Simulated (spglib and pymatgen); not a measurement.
# Sc6Co16Si7: a form to analyse

Sc6Co16Si7: cubic, a = 11.4102 Å, b = 11.4102 Å, c = 11.4102 Å, α = 90.00°, β = 90.00°, γ = 90.00°.

**Question.** Give the spacings of the planes (1 2 -1) and (3 -2 2) and the angle between them.

**Answer.** d(1 2 -1) = 4.658 Å, d(3 -2 2) = 2.767 Å, angle between normals 107.3°; both lie in the zone [2 -5 -8].

**Question.** Give the spacings of the planes (-1 1 2) and (0 3 -2) and the angle between them.

**Answer.** d(-1 1 2) = 4.658 Å, d(0 3 -2) = 3.165 Å, angle between normals 96.5°; both lie in the zone [-8 -2 -3].

**Question.** Give the spacings of the planes (223) and (0 3 -2) and the angle between them.

**Answer.** d(223) = 2.767 Å, d(0 3 -2) = 3.165 Å, angle between normals 90.0°; both lie in the zone [-13 4 6].

The structure is the DFT-relaxed one (GGA, GGA+U or r2SCAN) of Materials Project entry mp-1192939. Analysis: spglib and pymatgen, 0.01 Å.
